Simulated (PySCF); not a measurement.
All values below come from PBE0-D3(BJ)/def2-TZVPD (PySCF 2.14.0). Gas-phase values, no solvent. 

Reference species (SMILES): `[Cl][Al-][F]` (lower singlet) (charge -1, multiplicity 1).

```yaml
HOMO: -0.67 eV
```

Changed species: `N#[C][Al-][F]` (lower singlet) (X = cyano, multiplicity 1; the reference has X = chloro, multiplicity 1).

**Question.** What does the change do to the HOMO?

**Answer.** the HOMO falls by 0.12 eV, to -0.79 eV.
